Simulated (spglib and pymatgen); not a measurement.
Space group P6₃/mmc (No. 194); a = 4.642 Å, b = 4.642 Å, c = 10.189 Å, α = 90.00°, β = 90.00°, γ = 120.00°

```
atom  site  symmetry       x       y       z
----  ----  --------  ------  ------  ------
Mg      2b      -6m2  0.0000  0.0000  0.2500
Mg      4f       3m.  0.3333  0.6667  0.0657
Mn      2a      -3m.  0.0000  0.0000  0.0000
H      12k       .m.  0.3270  0.1635  0.0931
H       2c      -6m2  0.3333  0.6667  0.2500
```

In the conventional cell, repeated periodically, the Mg atom at (0.3333, 0.6667, 0.0657) of the first cell is replaced by Sc; no atom relaxes.

Question: Give the symmetry of the changed crystal and its independent sites.

Answer: Trigonal, point group 3m (order 6, from 24), Pearson symbol hP22. (No energy is implied.) Sites in one of the equivalent settings:

Space group P3m1 (No. 156); a = 4.642 Å, b = 4.642 Å, c = 10.189 Å, α = 90.00°, β = 90.00°, γ = 120.00°

```json
[
 {"atom": "Mg", "site": "1a", "symmetry": "3m.", "x": "0.0000", "y": "0.0000", "z": "0.7500"},
 {"atom": "Mg", "site": "1a", "symmetry": "3m.", "x": "0.0000", "y": "0.0000", "z": "0.2500"},
 {"atom": "Mg", "site": "1c", "symmetry": "3m.", "x": "0.6667", "y": "0.3333", "z": "0.9343"},
 {"atom": "Sc", "site": "1b", "symmetry": "3m.", "x": "0.3333", "y": "0.6667", "z": "0.0657"},
 {"atom": "Mg", "site": "1b", "symmetry": "3m.", "x": "0.3333", "y": "0.6667", "z": "0.4343"},
 {"atom": "Mg", "site": "1c", "symmetry": "3m.", "x": "0.6667", "y": "0.3333", "z": "0.5657"},
 {"atom": "Mn", "site": "1a", "symmetry": "3m.", "x": "0.0000", "y": "0.0000", "z": "0.0000"},
 {"atom": "Mn", "site": "1a", "symmetry": "3m.", "x": "0.0000", "y": "0.0000", "z": "0.5000"},
 {"atom": "H", "site": "3d", "symmetry": ".m.", "x": "0.3270", "y": "0.1635", "z": "0.4069"},
 {"atom": "H", "site": "3d", "symmetry": ".m.", "x": "0.1635", "y": "0.3270", "z": "0.5931"},
 {"atom": "H", "site": "3d", "symmetry": ".m.", "x": "0.1635", "y": "0.3270", "z": "0.9069"},
 {"atom": "H", "site": "3d", "symmetry": ".m.", "x": "0.3270", "y": "0.1635", "z": "0.0931"},
 {"atom": "H", "site": "1c", "symmetry": "3m.", "x": "0.6667", "y": "0.3333", "z": "0.7500"},
 {"atom": "H", "site": "1b", "symmetry": "3m.", "x": "0.3333", "y": "0.6667", "z": "0.2500"}
]
```

Structure: Materials Project mp-643573, relaxed with DFT. (spglib and pymatgen; tolerance 0.01 Å.)
